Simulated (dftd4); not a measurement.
Cl$_{3}$Gd (SMILES [Cl][Gd]([Cl])[Cl]), multiplicity 8, geometry from GFN2-xTB (such geometries of metal compounds can be far from the true shape); dftd4 4.2.0 with D4 for blyp.

Here is a job for dftd4.
```
$ dftd4 mol.xyz --func blyp --charge 0 --json dftd4.json --noedisp

# file mol.xyz
4

Gd     0.28229542    -0.04901644    -0.05476300
Cl     2.69267389    -0.56285466    -0.58782680
Cl    -1.79896448    -0.35027554     1.45095180
Cl    -1.95646863     1.09766270    -0.65695841
```

Problem. What does dftd4 print? Leave out banner, timings and long lists.

Solution. 
```
                    ____  _____ _____     ____  _  _
      -------------|  _ \|  ___|_   _|---|  _ \| || |------------
     |             | | | | |_    | | ___ | | | | || |_           |
     |             | |_| |  _|   | ||___|| |_| |__   _|          |
     |             |____/|_|     |_|     |____/   |_|            |
     |             ===================================           |
     |            E. Caldeweyher, S. Ehlert & S. Grimme          |
     |          Mulliken Center for Theoretical Chemistry        |
     |                    University of Bonn                     |
      -----------------------------------------------------------

Rational (Becke-Johnson) damping: blyp-D4-ATM
---------------------
  s6         1.0000
  s8         2.3408
  s9         1.0000
  a1         0.4449
  a2         4.0933
 alp        16.0000
--------------------

Dispersion energy:      -9.5583455346289E-03 Eh

[Info] JSON dump of results written to 'dftd4.json'
```
